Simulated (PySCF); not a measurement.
Gas-phase reaction: 2 PH2 + 4 O ⇌ 2 HPO2 + H2

Energies from PySCF, thermal terms from the rigid-rotor harmonic-oscillator model, ideal gas at 1 bar. † marks an energy on the PBE0/def2-TZVP geometry and frequencies; other levels use their own. 6-31G* has spherical d functions here. Open shells (unrestricted): PH2 (multiplicity 2), O (multiplicity 3, electronic degeneracy 9); the rest are closed-shell singlets. Spin-orbit splitting is ignored; it lowers the true energy and changes the entropy of O. B3LYP is the form with VWN-RPA correlation. PH2, HPO2: computed as isolated molecules; such fragments, hydroxides, amides, oligomers or adducts are transient or little studied in the gas. The harmonic model lacks anharmonicity and excited electronic states, which grow with temperature; levels with a mode under 35 cm⁻¹ are left out. Internal rotation in HPO2 is treated as a harmonic vibration of one conformer, which makes the entropy rough.

```tsv
level	ΔE electronic, kJ	ΔH°(298 K), kJ	ΔS°(298 K), J/K	ΔG°(800 K), kJ
B3LYP/6-31G*	-2018	-1983	-417	-1645
HF/def2-TZVP†	-1178	-1142	-419	-802
M06-2X/def2-TZVP†	-2199	-2162	-419	-1823
PBE/def2-SVP	-2206	-2172	-416	-1836
PBE0/def2-QZVP†	-2143	-2106	-419	-1767
PBE0/def2-SVP†	-2003	-1966	-419	-1627
ωB97M-V/def2-TZVP†	-2215	-2178	-419	-1839
ωB97X-V/def2-TZVP†	-2176	-2139	-419	-1800
```
ΔH° is lowest at ωB97M-V/def2-TZVP† and highest at HF/def2-TZVP†. No reference value is set beside these.
